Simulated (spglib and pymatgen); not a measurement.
Space group Pnma (No. 62); a = 10.5539 Å, b = 4.8298 Å, c = 17.4217 Å, α = β = γ = 90.00°

```json
[
 {"atom": "H", "site": "4c", "symmetry": ".m.", "x": "0.0354", "y": "0.2500", "z": "0.2726"},
 {"atom": "H", "site": "4c", "symmetry": ".m.", "x": "0.0223", "y": "0.2500", "z": "0.3696"},
 {"atom": "H", "site": "8d", "symmetry": "1", "x": "0.1433", "y": "0.0778", "z": "0.3264"},
 {"atom": "Pb", "site": "4c", "symmetry": ".m.", "x": "0.1686", "y": "0.7500", "z": "0.0587"},
 {"atom": "I", "site": "4c", "symmetry": ".m.", "x": "0.4772", "y": "0.2500", "z": "0.3838"},
 {"atom": "I", "site": "4c", "symmetry": ".m.", "x": "0.1922", "y": "0.2500", "z": "0.7147"},
 {"atom": "I", "site": "4c", "symmetry": ".m.", "x": "0.1579", "y": "0.7500", "z": "0.4879"},
 {"atom": "N", "site": "4c", "symmetry": ".m.", "x": "0.0852", "y": "0.2500", "z": "0.3240"}
]
```

Q: Generate every atomic position in the conventional cell.

A: 36 atoms, in fractional coordinates:

```csv
atom,x,y,z
H,0.0354,0.2500,0.2726
H,0.4646,0.7500,0.7726
H,0.5354,0.2500,0.2274
H,0.9646,0.7500,0.7274
H,0.0223,0.2500,0.3696
H,0.4777,0.7500,0.8696
H,0.5223,0.2500,0.1304
H,0.9777,0.7500,0.6304
H,0.1433,0.0778,0.3264
H,0.1433,0.4222,0.3264
H,0.3567,0.5778,0.8264
H,0.3567,0.9222,0.8264
H,0.6433,0.0778,0.1736
H,0.6433,0.4222,0.1736
H,0.8567,0.5778,0.6736
H,0.8567,0.9222,0.6736
Pb,0.1686,0.7500,0.0587
Pb,0.3314,0.2500,0.5587
Pb,0.6686,0.7500,0.4413
Pb,0.8314,0.2500,0.9413
I,0.0228,0.7500,0.8838
I,0.4772,0.2500,0.3838
I,0.5228,0.7500,0.6162
I,0.9772,0.2500,0.1162
I,0.1922,0.2500,0.7147
I,0.3078,0.7500,0.2147
I,0.6922,0.2500,0.7853
I,0.8078,0.7500,0.2853
I,0.1579,0.7500,0.4879
I,0.3421,0.2500,0.9879
I,0.6579,0.7500,0.0121
I,0.8421,0.2500,0.5121
N,0.0852,0.2500,0.3240
N,0.4148,0.7500,0.8240
N,0.5852,0.2500,0.1760
N,0.9148,0.7500,0.6760
```

The structure is the DFT-relaxed one (GGA, GGA+U or r2SCAN) of Materials Project entry mp-1200366. By spglib and pymatgen, symprec 0.01 Å.
